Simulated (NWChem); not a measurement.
```csv
,SMILES,formula,geometry optimised at
A,FC[SiH2]CF,C2H6F2Si,PBE0/def2-SVP
B,C(#C)C(Cl)=C=C,C5H3Cl,PBE-D3(BJ)/def2-SVP
C,FB1C=CCN1,C3H5BFN,B3LYP/6-31G* (spherical d)
D,C=CBC,C3H7B,B3LYP/6-31G* (spherical d)
```

Problem. Rank by dipole moment, lowest first, as NWChem gives it at SCAN/6-31G*. Flexible species stand in one conformer each, which need not be the lowest.

Solution. D (1.04 D), A (1.31 D), B (2.06 D), C (2.52 D)
